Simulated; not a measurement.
A run for the program: R-PBE0/def2-TZVPPD on PH3 (SMILES P). Files ending in .json are basis or fitting sets from the Basis Set Exchange.

Input for the program:
```yaml
crystal:
  periodic: [false, false, false]
  atoms:
    - {symbol: P, position_ang: [-0.42108893, 0.09915335, 0.32329410]}
    - {symbol: H, position_ang: [-1.76833020, 0.27508622, -0.07530665]}
    - {symbol: H, position_ang: [0.04392685, 1.26213549, -0.33703987]}
    - {symbol: H, position_ang: [-0.10115454, -0.77226859, -0.74561368]}
basis:
  gaussian:
    orbitals: def2-TZVPPD.json
hamiltonian:
  xc: {name: PBE0}
scf: {lower_state_search: off}
```

Program output:

```
Functional definition: PBE0
[...]
these checks for a lower state are left out or cut short: stability, starts, cluster_reference, orbital_swaps, neighbouring_geometries, increment
integrals: 0.02 GiB planned
517 factors; their error is unknown
mean field: 0.22 GiB planned
mean field evaluation 1: about -9333.5584 eV, gradient 1.1e1 eV
mean field evaluation 2: about -9333.7923 eV, gradient 8.3e0 eV
mean field evaluation 4: about -9333.9519 eV, gradient 2.7e-1 eV
mean field evaluation 8: about -9333.9678 eV, gradient 7.7e-3 eV
mean field -9333.96784985 eV, -343.0169916915 hartree, gradient 1.1e-6 eV, S^2 0.000000; 0 other end points of the search recorded, 0 dependent functions left out
reference -9333.96787286 eV, -343.0169925369 hartree; 9, 9 occupied and 90, 90 virtual orbitals, 517 factors
Total energy: -9333.96787286 eV, -343.0169925369 hartree
Checks for a lower state left out: stability, starts, cluster_reference, orbital_swaps, neighbouring_geometries, increment
```

The run converged.

Cost: about 0.4 core-seconds (a rough figure).
